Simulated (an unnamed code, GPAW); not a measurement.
# Ballistic transport through heptane-1,7-dithiol between two Al chains, from relaxation to T(E), part 3 of 4

Aim: the conductance of heptane-1,7-dithiol between two Al chains after relaxation, and whether geometry, basis or functional moves it most.

GPAW 26.7.0 and the unnamed code; unnamed-code plane waves; relaxation of the junction with the lead ends held; PAW set soft_1 (the session's first sound run).

So far, conductance (G₀): step 3 (plane waves, PBE) 1.2e-7. Also open channels of the lead at the Fermi level (one spin): step 3 2.

## (4) GPAW, dzp

The script solves lead and junction separately, takes H and S in the orbital basis, and joins semi-infinite leads through their self-energies; the dzp basis is the working standard.

This step: GPAW LCAO, PAW setups; Landauer transmission from Green's functions with principal layers (ASE), zero bias (GPAW 26.7.0).

run.py reads:

```python
import json
import numpy as np
from ase import Atoms
from ase.transport.calculators import TransportCalculator
from gpaw import GPAW, FermiDirac
from gpaw.lcao.tools import get_lcao_hamiltonian
from scipy.linalg import eigh

# The junction with lead layers at both ends, along the third cell vector
device = Atoms(
    ['Al', 'Al', 'Al', 'Al', 'Al', 'Al', 'Al', 'S', 'H', 'C', 'H', 'H', 'C', 'H', 'H', 'C', 'H', 'H', 'C', 'H', 'H', 'C', 'H', 'H', 'C', 'H', 'H', 'C', 'H', 'S', 'Al', 'Al', 'Al', 'Al', 'Al', 'Al', 'Al'],
    positions=[
        [5.35140, 5.92963, 1.20000],
        [5.35140, 5.92963, 3.60000],
        [5.35140, 5.92963, 6.00000],
        [5.35140, 5.92963, 8.40000],
        [5.35140, 5.92963, 10.80000],
        [7.17134, 5.88816, 12.53911],
        [4.91123, 5.62837, 13.60731],
        [3.23701, 5.55633, 15.07080],
        [5.24780, 5.16014, 16.42583],
        [4.16712, 5.04096, 16.59585],
        [3.96934, 3.96962, 16.73396],
        [3.95171, 6.90017, 17.67383],
        [3.72370, 5.83389, 17.82637],
        [2.62876, 5.76318, 17.92486],
        [5.48507, 5.40513, 19.01811],
        [4.38883, 5.33228, 19.11760],
        [4.16561, 4.25959, 19.24731],
        [4.17904, 7.16545, 20.25004],
        [3.94080, 6.09530, 20.37093],
        [2.84250, 6.03767, 20.45610],
        [5.67129, 5.63954, 21.59261],
        [4.57255, 5.58158, 21.67219],
        [4.33129, 4.51221, 21.79610],
        [4.35542, 7.42516, 22.79507],
        [4.10741, 6.35833, 22.91280],
        [3.01009, 6.30524, 22.99282],
        [5.82161, 5.91736, 24.18034],
        [4.72687, 5.84385, 24.21403],
        [4.45441, 4.79487, 24.38838],
        [4.11405, 6.86644, 25.63971],
        [4.88777, 6.02247, 27.54778],
        [4.37008, 7.02796, 29.90877],
        [5.35140, 5.92963, 32.00638],
        [5.35140, 5.92963, 34.40638],
        [5.35140, 5.92963, 36.80638],
        [5.35140, 5.92963, 39.20638],
        [5.35140, 5.92963, 41.60638]],
    cell=[[10.7028, 0.0, 0.0], [0.0, 11.85927, 0.0], [0.0, 0.0, 42.80638]],
    pbc=True)

# One principal layer of the lead: the first 4 atoms of the device
lead = Atoms(
    ['Al', 'Al', 'Al', 'Al'],
    positions=[
        [5.35140, 5.92963, 1.20000],
        [5.35140, 5.92963, 3.60000],
        [5.35140, 5.92963, 6.00000],
        [5.35140, 5.92963, 8.40000]],
    cell=[[10.7028, 0.0, 0.0], [0.0, 11.85927, 0.0], [0.0, 0.0, 9.6]],
    pbc=True)

settings = dict(mode='lcao', basis='dzp', xc='PBE', h=0.2,
                occupations=FermiDirac(0.1), maxiter=250,
                mixer=dict(beta=0.1, nmaxold=8, weight=100.0),
                convergence=dict(density=0.0001))
energies = np.arange(-2, 2 + 1e-9, 0.025)
eta = 0.0001
n1, n2 = 1, 1
# k and -k transmit alike, so half of the mesh across the current serves
mesh = [(i, j) for i in range(n1) for j in range(n2) if (i, j) <= (-i % n1, -j % n2)]
weights = np.array([1 if (i, j) == (-i % n1, -j % n2) else 2 for i, j in mesh]) / (n1 * n2)

# [... helper functions left out ...]
fermi_lead = ground_state(lead, (1, 1, 12), 'lead.txt')
fermi_device = ground_state(device, (1, 1, 2), 'device.txt')
# [... loop over the mesh left out, but for ...]
        # Shift the lead onto the potential of the device's first layer
        shift = ((H[:, 0, 0] - H0[:, 0, 0]) / S0[0, 0]).real.mean()
# [...]
kT = 8.617333e-5 * 300
bias = [0.1, 0.2, 0.5, 1.0, 1.5, 2.0]
# [... integrals and printing left out ...]
```

Run with:

```sh
OMP_NUM_THREADS=1 OPENBLAS_NUM_THREADS=1 python run.py
```

Numbers of over 12 decimals in the logs are rounded to 6 here.

What it wrote:

```text
basis functions: device 369, principal layer 52
Fermi level: lead -3.5091 eV, device -3.2422 eV; lead shifted by 0.0175 eV
largest coupling past the next layer 1.49e-15 eV, largest misfit of the first layer 0.042 eV
  E-E_F (eV)   T (one spin)  channels
    -2.000    1.2028e-05    1.0000
    -1.975    8.5242e-05    1.0000
    -1.950    4.9070e-04    1.0000
    -1.925    4.2715e-03    1.0000
    -1.900    3.1537e-01    1.0000
    -1.875    1.0433e-02    1.0000
    -1.850    4.6626e-03    1.0000
    -1.825    3.4262e-03    1.0000
    -1.800    3.0988e-03    1.0000
    -1.775    3.1514e-03    1.0000
    -1.750    3.4709e-03    1.0000
    -1.725    4.0691e-03    1.0000
    -1.700    5.0399e-03    1.0000
    -1.675    6.5831e-03    1.0000
    -1.650    9.0783e-03    1.0000
    -1.625    1.3205e-02    1.0000
[...]
1.825    8.1943e-04    3.0000
     1.850    8.5997e-04    3.0000
     1.875    9.0264e-04    3.0000
     1.900    9.4749e-04    3.0000
     1.925    9.9450e-04    3.0000
     1.950    1.0437e-03    3.0000
     1.975    1.0952e-03    3.0000
     2.000    1.1489e-03    3.0000
conductance at 300 K: 1.7135e-07 G0 a cell; thermopower 34.51 uV/K
current from the zero-bias T(E) at 0.1 V: 1.3447e-06 uA
current from the zero-bias T(E) at 0.2 V: 2.7879e-06 uA
current from the zero-bias T(E) at 0.5 V: 8.3913e-06 uA
current from the zero-bias T(E) at 1.0 V: 3.1126e-05 uA
current from the zero-bias T(E) at 1.5 V: 0.00025681 uA
current from the zero-bias T(E) at 2.0 V: 0.0015399 uA
```

Numbers from this step:

- conductance: 1.71e-7 G₀
- thermopower: 34.51 μV/K
- largest coupling past the next principal layer: 1.49e-15 eV
- largest misfit of the first principal layer: 0.04169 eV
- shift that aligns the lead: 0.01752 eV
- basis functions of the junction: 369
- basis functions of a principal layer: 52
- transmission at the Fermi level (one spin): 1.65e-7

One spin. The transmission, zone mean by energy, zero at the Fermi level:

| energy (eV) | transmission, zone mean |
| --- | --- |
| -2.000 | 1.2e-5 |
| -1.900 | 0.315 |
| -1.800 | 0.00310 |
| -1.600 | 0.0198 |
| -1.400 | 6.2e-4 |
| -1.200 | 0 |
| -1.000 | 0 |
| -0.800 | 0 |
| -0.600 | 0 |
| -0.400 | 0 |
| -0.200 | 3.7e-7 |
| 0.000 | 1.7e-7 |
| 0.200 | 1.4e-7 |
| 0.400 | 8.7e-7 |
| 0.600 | 7.2e-6 |
| 0.800 | 3.8e-5 |
| 1.000 | 1.2e-4 |
| 1.200 | 2.7e-4 |
| 1.400 | 4.1e-4 |
| 1.600 | 5.5e-4 |
| 1.800 | 7.8e-4 |
| 2.000 | 0.00115 |

Crossings of the lead's bands, unfolded to its shortest repeat. Table of open channels, zone mean by energy, zero at the Fermi level:

energy (eV), open channels, zone mean and a bar:
```
   -2.000       1.00 ##########
   -1.800       1.00 ##########
   -1.600       1.00 ##########
   -1.400       1.00 ##########
   -1.200       0.00 
   -1.000       0.00 
   -0.800       0.00 
   -0.600       0.00 
   -0.400       0.00 
   -0.200       2.00 ####################
    0.000       2.00 ####################
    0.200       2.00 ####################
    0.400       2.00 ####################
    0.600       2.00 ####################
    0.800       2.00 ####################
    1.000       3.00 ##############################
    1.200       3.00 ##############################
    1.400       3.00 ##############################
    1.600       3.00 ##############################
    1.800       3.00 ##############################
    2.000       3.00 ##############################
```

Not self-consistent under bias; the bias window is split evenly. Table of current through one cell, from the zero-bias transmission by bias:

| bias (V) | current through one cell, from the zero-bias transmission (nA) |
| --- | --- |
| 0.100 | 0.00134 |
| 0.200 | 0.00279 |
| 0.500 | 0.00839 |
| 1.000 | 0.0311 |
| 1.500 | 0.257 |
| 2.000 | 1.54 |

Table of transmission of the three most open eigenchannels by energy, zero at the Fermi level:

| energy (eV) | channel 1 | channel 2 | channel 3 |
| --- | --- | --- | --- |
| -2.000 | 1.2e-5 | 0 | 0 |
| -1.900 | 0.315 | 0 | 0 |
| -1.800 | 0.00310 | 0 | 0 |
| -1.700 | 0.00504 | 0 | 0 |
| -1.600 | 0.0198 | 0 | 0 |
| -1.500 | 0.00939 | 0 | 0 |
| -1.400 | 6.2e-4 | 0 | 0 |
| -1.300 | 1.9e-5 | 0 | 0 |
| -1.200 | 0 | 0 | 0 |
| -1.100 | 0 | 0 | 0 |
| -1.000 | 0 | 0 | 0 |
| -0.900 | 0 | 0 | 0 |
| -0.800 | 0 | 0 | 0 |
| -0.700 | 6.3e-12 | 0 | 0 |
| -0.600 | 0 | 0 | 0 |
| -0.500 | 0 | 0 | 0 |
| -0.400 | 0 | 0 | 0 |
| -0.300 | 3.7e-7 | 3.2e-11 | 0 |
| -0.200 | 3.7e-7 | 3.5e-10 | 0 |
| -0.100 | 2.7e-7 | 2.0e-9 | 0 |
| 0.000 | 1.6e-7 | 8.2e-9 | 0 |
| 0.100 | 8.4e-8 | 2.8e-8 | 0 |
| 0.200 | 1.0e-7 | 3.7e-8 | 0 |
| 0.300 | 2.8e-7 | 2.0e-8 | 0 |
| 0.400 | 8.6e-7 | 1.1e-8 | 0 |
| 0.500 | 2.6e-6 | 5.5e-9 | 0 |
| 0.600 | 7.2e-6 | 3.1e-9 | 0 |
| 0.700 | 1.8e-5 | 1.9e-9 | 0 |
| 0.800 | 3.8e-5 | 1.3e-9 | 0 |
| 0.900 | 6.8e-5 | 9.6e-10 | 0 |
| 1.000 | 1.2e-4 | 2.6e-8 | 1.9e-9 |
| 1.100 | 1.9e-4 | 5.4e-8 | 2.8e-9 |
| 1.200 | 2.7e-4 | 9.0e-8 | 3.4e-9 |
| 1.300 | 3.4e-4 | 1.4e-7 | 3.8e-9 |
| 1.400 | 4.1e-4 | 2.0e-7 | 4.2e-9 |
| 1.500 | 4.7e-4 | 2.6e-7 | 4.6e-9 |
| 1.600 | 5.5e-4 | 3.1e-7 | 5.1e-9 |
| 1.700 | 6.5e-4 | 3.4e-7 | 5.5e-9 |
| 1.800 | 7.8e-4 | 3.5e-7 | 6.0e-9 |
| 1.900 | 9.5e-4 | 3.6e-7 | 6.6e-9 |
| 2.000 | 0.00115 | 3.7e-7 | 7.3e-9 |

Couplings past the next layer reach 1.5e-15 eV, small enough to drop; the matrix elements of the cell's first layer differ from the bulk lead's by up to 0.042 eV. That layer keeps its own values in the calculation, and only beyond it is the lead taken as perfect. The Fermi levels of lead and junction count from different zeros of potential, one for each periodic cell; with both set to zero, the small remaining shift is what aligns them. By hand: G = 1.71e-7 × 77.48 μS = 1.3e-5 μS, a resistance of 7.5e7 kΩ; at 0.1 V a linear junction would pass 1.3e-6 μA, and the integral over the bias window gives 1.3e-6 μA. Mott's formula, S = -(π²/3)(k_B²T/e) d ln T/dE, has the prefactor 7.33 μV/K·eV at 300 K; T = 1.89e-7 at -0.025 eV and 1.45e-7 at 0.025 eV give a slope of -5.25 per eV and S = 38.5 μV/K, beside 34.5 μV/K from the thermal integral, which interpolates the same grid.

## (5) Single-zeta polarised basis

The second zeta is dropped, the polarisation orbitals stay.

run.py: that of step 4 with these lines changed.

```diff
@@ -63,3 +63,3 @@
 
-settings = dict(mode='lcao', basis='dzp', xc='PBE', h=0.2,
+settings = dict(mode='lcao', basis='szp(dzp)', xc='PBE', h=0.2,
                 occupations=FermiDirac(0.1), maxiter=250,
```

What it wrote:

```text
basis functions: device 263, principal layer 36
Fermi level: lead -4.0059 eV, device -3.6679 eV; lead shifted by 0.0239 eV
largest coupling past the next layer 9.93e-16 eV, largest misfit of the first layer 0.049 eV
  E-E_F (eV)   T (one spin)  channels
    -2.000    1.7320e-05    1.0000
    -1.975    1.2986e-04    1.0000
    -1.950    1.2805e-03    1.0000
[...]
1.975    2.2839e-03    3.0000
     2.000    2.4013e-03    3.0000
conductance at 300 K: 1.5664e-07 G0 a cell; thermopower 46.68 uV/K
current from the zero-bias T(E) at 0.1 V: 1.2256e-06 uA
current from the zero-bias T(E) at 0.2 V: 2.5188e-06 uA
current from the zero-bias T(E) at 0.5 V: 7.2036e-06 uA
current from the zero-bias T(E) at 1.0 V: 2.3766e-05 uA
current from the zero-bias T(E) at 1.5 V: 0.00028824 uA
current from the zero-bias T(E) at 2.0 V: 0.0026308 uA
```

Numbers from this step:

```yaml
conductance: 1.57e-7 G₀
thermopower: 46.68 μV/K
largest_coupling_past_the_next_principal_layer: 9.93e-16 eV
largest_misfit_of_the_first_principal_layer: 0.04869 eV
shift_that_aligns_the_lead: 0.02393 eV
basis_functions_of_the_junction: 263
basis_functions_of_a_principal_layer: 36
transmission_at_the_fermi_level_one_spin: 1.53e-7
```

The conductance, 1.6e-7 G₀, lies 8.6 % below that of the dzp run.

## (6) GPAW, sz: basis = "sz(dzp)"

One function for each valence shell of the setup, as for a first survey of a large system.

run.py: that of step 5 with these lines changed.

```diff
@@ -63,3 +63,3 @@
 
-settings = dict(mode='lcao', basis='szp(dzp)', xc='PBE', h=0.2,
+settings = dict(mode='lcao', basis='sz(dzp)', xc='PBE', h=0.2,
                 occupations=FermiDirac(0.1), maxiter=250,
```

What it wrote:

```text
basis functions: device 106, principal layer 16
Fermi level: lead -4.2738 eV, device -3.8888 eV; lead shifted by 0.0324 eV
largest coupling past the next layer 1.39e-15 eV, largest misfit of the first layer 0.055 eV
  E-E_F (eV)   T (one spin)  channels
    -2.000    5.9189e-05    1.0000
    -1.975    4.2338e-04    1.0000
    -1.950    7.7930e-03    1.0000
[...]
1.975    8.3646e-04    3.0000
     2.000    8.7124e-04    3.0000
conductance at 300 K: 2.9414e-07 G0 a cell; thermopower 49.51 uV/K
current from the zero-bias T(E) at 0.1 V: 2.2952e-06 uA
current from the zero-bias T(E) at 0.2 V: 4.6817e-06 uA
current from the zero-bias T(E) at 0.5 V: 1.2796e-05 uA
current from the zero-bias T(E) at 1.0 V: 2.454e-05 uA
current from the zero-bias T(E) at 1.5 V: 0.00015944 uA
current from the zero-bias T(E) at 2.0 V: 0.0013107 uA
```

Numbers from this step:

```
conductance                                    : 2.94e-7 G₀
thermopower                                    : 49.51 μV/K
largest coupling past the next principal layer : 1.39e-15 eV
largest misfit of the first principal layer    : 0.05541 eV
shift that aligns the lead                     : 0.03243 eV
basis functions of the junction                : 106
basis functions of a principal layer           : 16
transmission at the Fermi level (one spin)     : 2.89e-7
```

One spin. Table of transmission, zone mean by energy, zero at the Fermi level:

| energy (eV) | transmission, zone mean |
| --- | --- |
| -2.000 | 5.9e-5 |
| -1.925 | 0.0156 |
| -1.800 | 0.00378 |
| -1.725 | 0.0360 |
| -1.600 | 6.0e-12 |
| -1.400 | 0 |
| -1.200 | 0 |
| -1.000 | 0 |
| -0.800 | 0 |
| -0.600 | 0 |
| -0.400 | 0 |
| -0.200 | 6.9e-7 |
| 0.000 | 2.9e-7 |
| 0.200 | 4.1e-8 |
| 0.400 | 1.7e-7 |
| 0.600 | 2.7e-6 |
| 0.800 | 3.1e-5 |
| 1.000 | 1.1e-4 |
| 1.200 | 2.4e-4 |
| 1.400 | 3.7e-4 |
| 1.600 | 4.9e-4 |
| 1.800 | 6.4e-4 |
| 2.000 | 8.7e-4 |

The conductance, 2.9e-7 G₀, lies 72 % above that of the dzp run.

## (7) revPBE in the dzp basis: xc = "revPBE"

Back in the dzp basis, the functional changes from PBE to revPBE, to set the spread between functionals beside that between bases.

run.py: that of step 6 with these lines changed.

```diff
@@ -63,3 +63,3 @@
 
-settings = dict(mode='lcao', basis='sz(dzp)', xc='PBE', h=0.2,
+settings = dict(mode='lcao', basis='dzp', xc='revPBE', h=0.2,
                 occupations=FermiDirac(0.1), maxiter=250,
```

What it wrote:

```text
basis functions: device 369, principal layer 52
Fermi level: lead -3.4586 eV, device -3.1895 eV; lead shifted by 0.0153 eV
largest coupling past the next layer 9.93e-16 eV, largest misfit of the first layer 0.041 eV
  E-E_F (eV)   T (one spin)  channels
    -2.000    2.8682e-05    1.0000
    -1.975    1.4786e-04    1.0000
    -1.950    7.9213e-04    1.0000
[...]
1.975    9.9722e-04    3.0000
     2.000    1.0484e-03    3.0000
conductance at 300 K: 1.5125e-07 G0 a cell; thermopower 34.5 uV/K
current from the zero-bias T(E) at 0.1 V: 1.188e-06 uA
current from the zero-bias T(E) at 0.2 V: 2.4686e-06 uA
current from the zero-bias T(E) at 0.5 V: 7.5134e-06 uA
current from the zero-bias T(E) at 1.0 V: 2.7869e-05 uA
current from the zero-bias T(E) at 1.5 V: 0.00023093 uA
current from the zero-bias T(E) at 2.0 V: 0.0013509 uA
```

This step gave:

```
conductance                                    : 1.51e-7 G₀
thermopower                                    : 34.50 μV/K
largest coupling past the next principal layer : 9.93e-16 eV
largest misfit of the first principal layer    : 0.04108 eV
shift that aligns the lead                     : 0.01528 eV
basis functions of the junction                : 369
basis functions of a principal layer           : 52
transmission at the Fermi level (one spin)     : 1.45e-7
```

One spin. Table of transmission, zone mean by energy, zero at the Fermi level:

| energy (eV) | transmission, zone mean |
| --- | --- |
| -2.000 | 2.9e-5 |
| -1.900 | 0.0848 |
| -1.800 | 0.00284 |
| -1.600 | 0.0175 |
| -1.550 | 0.0292 |
| -1.400 | 6.4e-4 |
| -1.200 | 0 |
| -1.000 | 0 |
| -0.800 | 0 |
| -0.600 | 0 |
| -0.400 | 0 |
| -0.200 | 3.3e-7 |
| 0.000 | 1.5e-7 |
| 0.200 | 1.3e-7 |
| 0.400 | 7.8e-7 |
| 0.600 | 6.4e-6 |
| 0.800 | 3.4e-5 |
| 1.000 | 1.0e-4 |
| 1.200 | 2.3e-4 |
| 1.400 | 3.6e-4 |
| 1.600 | 4.9e-4 |
| 1.800 | 7.0e-4 |
| 2.000 | 0.00105 |

The conductance, 1.5e-7 G₀, lies 12 % below that of the dzp run.

## (8) Without the relaxation: geometry = "as built"

The dzp basis with PBE on the structure as first built shows what the relaxation was worth.

run.py: that of step 7 with these lines changed.

```diff
@@ -17,29 +17,29 @@
         [5.35140, 5.92963, 10.80000],
-        [7.17134, 5.88816, 12.53911],
-        [4.91123, 5.62837, 13.60731],
-        [3.23701, 5.55633, 15.07080],
-        [5.24780, 5.16014, 16.42583],
-        [4.16712, 5.04096, 16.59585],
-        [3.96934, 3.96962, 16.73396],
-        [3.95171, 6.90017, 17.67383],
-        [3.72370, 5.83389, 17.82637],
-        [2.62876, 5.76318, 17.92486],
-        [5.48507, 5.40513, 19.01811],
-        [4.38883, 5.33228, 19.11760],
-        [4.16561, 4.25959, 19.24731],
-        [4.17904, 7.16545, 20.25004],
-        [3.94080, 6.09530, 20.37093],
-        [2.84250, 6.03767, 20.45610],
-        [5.67129, 5.63954, 21.59261],
-        [4.57255, 5.58158, 21.67219],
-        [4.33129, 4.51221, 21.79610],
-        [4.35542, 7.42516, 22.79507],
-        [4.10741, 6.35833, 22.91280],
-        [3.01009, 6.30524, 22.99282],
-        [5.82161, 5.91736, 24.18034],
-        [4.72687, 5.84385, 24.21403],
-        [4.45441, 4.79487, 24.38838],
-        [4.11405, 6.86644, 25.63971],
-        [4.88777, 6.02247, 27.54778],
-        [4.37008, 7.02796, 29.90877],
+        [5.35140, 5.92963, 13.20000],
+        [5.35140, 5.92963, 15.60000],
+        [3.57913, 4.92713, 16.43309],
+        [4.91824, 3.25782, 17.51654],
+        [4.08936, 3.89650, 17.83804],
+        [3.25000, 3.25001, 18.11331],
+        [5.34196, 5.41734, 18.73372],
+        [4.50682, 4.76598, 19.02083],
+        [3.67486, 5.41420, 19.32393],
+        [5.76289, 3.25246, 19.91708],
+        [4.93028, 3.90263, 20.21224],
+        [4.09909, 3.25042, 20.50689],
+        [6.18340, 5.41658, 21.10889],
+        [5.35140, 4.76532, 21.40319],
+        [4.51940, 5.41658, 21.69749],
+        [6.60370, 3.25041, 22.29949],
+        [5.77252, 3.90262, 22.59415],
+        [4.93990, 3.25247, 22.88931],
+        [7.02796, 5.41419, 23.48245],
+        [6.19599, 4.76598, 23.78555],
+        [5.36085, 5.41735, 24.07266],
+        [7.45280, 3.25000, 24.69308],
+        [6.61344, 3.89650, 24.96835],
+        [5.78456, 3.25782, 25.28985],
+        [7.12367, 4.92713, 26.37329],
+        [5.35140, 5.92963, 27.20638],
+        [5.35140, 5.92963, 29.60638],
         [5.35140, 5.92963, 32.00638],
@@ -63,3 +63,3 @@
 
-settings = dict(mode='lcao', basis='dzp', xc='revPBE', h=0.2,
+settings = dict(mode='lcao', basis='dzp', xc='PBE', h=0.2,
                 occupations=FermiDirac(0.1), maxiter=250,
```

What it wrote:

```text
basis functions: device 369, principal layer 52
Fermi level: lead -3.5091 eV, device -3.2604 eV; lead shifted by 0.0047 eV
largest coupling past the next layer 1.49e-15 eV, largest misfit of the first layer 0.021 eV
  E-E_F (eV)   T (one spin)  channels
    -2.000    1.9220e-01    1.0000
    -1.975    2.1059e-01    1.0000
    -1.950    1.0257e-01    1.0000
[...]
1.975    6.1391e-05    3.0000
     2.000    6.2174e-05    3.0000
conductance at 300 K: 0.011037 G0 a cell; thermopower 53.64 uV/K
current from the zero-bias T(E) at 0.1 V: 0.083644 uA
current from the zero-bias T(E) at 0.2 V: 0.15639 uA
current from the zero-bias T(E) at 0.5 V: 0.26367 uA
current from the zero-bias T(E) at 1.0 V: 0.279 uA
current from the zero-bias T(E) at 1.5 V: 0.27905 uA
current from the zero-bias T(E) at 2.0 V: 0.27921 uA
```

Numbers from this step:

| Property | Result |
| --- | --- |
| conductance | 0.01104 G₀ |
| thermopower | 53.64 μV/K |
| largest coupling past the next principal layer | 1.49e-15 eV |
| largest misfit of the first principal layer | 0.02128 eV |
| shift that aligns the lead | 0.004724 eV |
| transmission at the Fermi level (one spin) | 0.01175 |

One spin. Table of transmission, zone mean by energy, zero at the Fermi level:

| energy (eV) | transmission, zone mean |
| --- | --- |
| -2.000 | 0.192 |
| -1.975 | 0.211 |
| -1.900 | 2.3e-4 |
| -1.800 | 1.1e-6 |
| -1.700 | 4.4e-6 |
| -1.600 | 7.7e-6 |
| -1.500 | 8.0e-6 |
| -1.400 | 5.4e-6 |
| -1.300 | 4.7e-7 |
| -1.200 | 0 |
| -1.100 | 0 |
| -1.000 | 0 |
| -0.900 | 0 |
| -0.800 | 0 |
| -0.700 | 0 |
| -0.600 | 0 |
| -0.500 | 0 |
| -0.400 | 1.8e-10 |
| -0.300 | 0.00123 |
| -0.200 | 0.00567 |
| -0.100 | 0.0152 |
| 0.000 | 0.0118 |
| 0.100 | 0.00205 |
| 0.200 | 2.2e-4 |
| 0.300 | 1.9e-5 |
| 0.400 | 1.1e-6 |
| 0.500 | 7.6e-7 |
| 0.600 | 1.7e-6 |
| 0.700 | 2.6e-6 |
| 0.800 | 3.8e-6 |
| 0.900 | 6.0e-6 |
| 1.000 | 2.0e-5 |
| 1.100 | 2.9e-5 |
| 1.200 | 3.5e-5 |
| 1.300 | 4.0e-5 |
| 1.400 | 4.4e-5 |
| 1.500 | 4.7e-5 |
| 1.600 | 5.0e-5 |
| 1.700 | 5.3e-5 |
| 1.800 | 5.6e-5 |
| 1.900 | 5.9e-5 |
| 2.000 | 6.2e-5 |

The conductance, 0.0110 G₀, lies a factor of 64411 above that of the dzp run.

## (9) Cost and result by level

Times are wall times on the hardware named with each run. The runs compared:

| no. | run | conductance (G₀) | time | memory (GiB) |
| --- | --- | --- | --- | --- |
| 1 | pw PBE | 1.24e-7 | 2.3 h | 6.9 |
| 2 | dzp | 1.71e-7 | - | - |
| 3 | szp | 1.57e-7 | - | - |
| 4 | sz | 2.94e-7 | - | - |
| 5 | dzp revPBE | 1.51e-7 | - | - |
| 6 | asbuilt | 0.01104 | - | - |

(Continued in part 4 of 4.)

[Logs are printed without paths, hosts, clocks, repeated set-up lines and the standing remarks that a program may print on its own settings, such as how far it seeks lower states.]

[Hosts, paths, dates, database ids (printed as entryN), source tags and the programs' standing remarks are cut or masked in the printed files.]
